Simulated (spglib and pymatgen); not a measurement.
Space group C2/m (No. 12); a = 20.7708 Å, b = 4.0465 Å, c = 15.5064 Å, α = γ = 90.00°, β = 123.67°

```json
[
 {"atom": "Tm", "site": "4i", "symmetry": "m", "x": "0.1205", "y": "0.0000", "z": "0.3331"},
 {"atom": "Tm", "site": "4i", "symmetry": "m", "x": "0.2691", "y": "0.5000", "z": "0.1733"},
 {"atom": "Ga", "site": "4i", "symmetry": "m", "x": "0.0396", "y": "0.5000", "z": "0.3667"},
 {"atom": "Ga", "site": "4i", "symmetry": "m", "x": "0.2018", "y": "0.0000", "z": "0.0037"},
 {"atom": "Ga", "site": "4i", "symmetry": "m", "x": "0.2981", "y": "0.0000", "z": "0.4971"},
 {"atom": "Ga", "site": "4i", "symmetry": "m", "x": "0.1171", "y": "0.0000", "z": "0.5517"},
 {"atom": "Ga", "site": "4i", "symmetry": "m", "x": "0.3850", "y": "0.0000", "z": "0.2965"},
 {"atom": "Ga", "site": "4i", "symmetry": "m", "x": "0.2475", "y": "0.0000", "z": "0.2932"},
 {"atom": "Ga", "site": "4i", "symmetry": "m", "x": "0.3983", "y": "0.0000", "z": "0.0036"},
 {"atom": "Ga", "site": "4i", "symmetry": "m", "x": "0.0069", "y": "0.0000", "z": "0.0908"},
 {"atom": "Ga", "site": "4i", "symmetry": "m", "x": "0.0647", "y": "0.0000", "z": "0.7956"},
 {"atom": "Ga", "site": "2d", "symmetry": "2/m", "x": "0.0000", "y": "0.5000", "z": "0.5000"},
 {"atom": "Ga", "site": "4i", "symmetry": "m", "x": "0.1277", "y": "0.5000", "z": "0.1964"},
 {"atom": "Ni", "site": "4i", "symmetry": "m", "x": "0.0020", "y": "0.5000", "z": "0.1849"},
 {"atom": "Ni", "site": "4i", "symmetry": "m", "x": "0.1344", "y": "0.0000", "z": "0.1053"},
 {"atom": "Ni", "site": "4i", "symmetry": "m", "x": "0.2509", "y": "0.0000", "z": "0.6154"},
 {"atom": "Ni", "site": "4i", "symmetry": "m", "x": "0.3469", "y": "0.0000", "z": "0.1140"},
 {"atom": "Ni", "site": "4i", "symmetry": "m", "x": "0.0243", "y": "0.0000", "z": "0.6066"}
]
```

Problem. Compute the powder pattern for Mo Kα radiation (λ = 0.71073 Å).

Solution. Simulated powder pattern, Mo Kα, λ = 0.71073 Å (kinematic, ideal powder, no thermal factors, no anomalous dispersion; the 30 strongest lines at most, above 1 %, up to 2θ = 45°):

| 2θ (°) | d (Å) | I/Imax (%) | hkl |
|---|---|---|---|
| 11.70 | 3.486 | 14 | (-3 1 1) |
| 15.32 | 2.667 | 28 | (-1 1 4) |
| 15.88 | 2.572 | 15 | (-8 0 4) |
| 16.23 | 2.518 | 15 | (-6 0 6) |
| 16.69 | 2.449 | 25 | (-3 1 5) |
| 16.88 | 2.421 | 65 | (-5 1 5) |
| 17.08 | 2.392 | 25 | (-7 1 3) |
| 17.13 | 2.386 | 90 | (511) |
| 17.32 | 2.360 | 53 | (-7 1 2) |
| 17.36 | 2.355 | 82 | (114)+(-8 0 1) |
| 17.44 | 2.344 | 50 | (-7 1 4) |
| 18.12 | 2.257 | 19 | (-7 1 1) |
| 18.93 | 2.161 | 27 | (800) |
| 19.02 | 2.151 | 14 | (006) |
| 19.10 | 2.142 | 14 | (-3 1 6) |
| 19.71 | 2.077 | 22 | (-10 0 4) |
| 20.23 | 2.023 | 100 | (020) |
| 20.50 | 1.997 | 28 | (-1 1 6) |
| 21.08 | 1.943 | 15 | (-5 1 7) |
| 21.67 | 1.890 | 11 | (-9 1 6) |
| 24.66 | 1.664 | 11 | (-4 0 9) |
| 27.85 | 1.477 | 18 | (820) |
| 27.91 | 1.474 | 13 | (026)+(714) |
| 28.39 | 1.449 | 15 | (-10 2 4) |
| 30.03 | 1.372 | 11 | (-13 1 9) |
| 32.15 | 1.283 | 15 | (914) |
| 32.75 | 1.261 | 18 | (-15 1 9)+(-1 3 4) |
| 33.15 | 1.246 | 14 | (-15 1 3) |
| 33.67 | 1.227 | 17 | (531)+(625) |
| 33.79 | 1.223 | 11 | (134)+(806) |

The structure is the DFT-relaxed one (GGA, GGA+U or r2SCAN) of Materials Project entry mp-1203076. By spglib and pymatgen, symprec 0.01 Å.
